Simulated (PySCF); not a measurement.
Gas-phase reaction: 2 SbI₃ + 2 SbCl₃ = Sb₄ + 6 ICl

Energies from PySCF, thermal terms from the rigid-rotor harmonic-oscillator model, ideal gas at 1 bar. † marks an energy on the PBE0/def2-TZVP geometry and frequencies; other levels use their own. CCSD(T) freezes the core. All species are closed-shell singlets. I, Sb: scalar-relativistic def2 core potential, no spin-orbit coupling. CCSD(T) isn't extrapolated to the basis-set limit.

```csv
level,"ΔH°(298 K), kJ"
CCSD(T)/def2-SVP†,(withheld)
M06-2X/def2-TZVP†,1136
PBE/def2-SVP,1062
PBE0/def2-QZVP†,1032
PBE0/def2-TZVP,1038
LDA/def2-TZVP†,(withheld)
ωB97M-V/def2-TZVP†,(withheld)
ωB97X-V/def2-TZVP†,(withheld)
```

### Question
Fill in the missing entries.

### Answer

- CCSD(T)/def2-SVP†, ΔH°(298 K), kJ: 1005
- LDA/def2-TZVP†, ΔH°(298 K), kJ: 1073
- ωB97M-V/def2-TZVP†, ΔH°(298 K), kJ: 1060
- ωB97X-V/def2-TZVP†, ΔH°(298 K), kJ: 1077
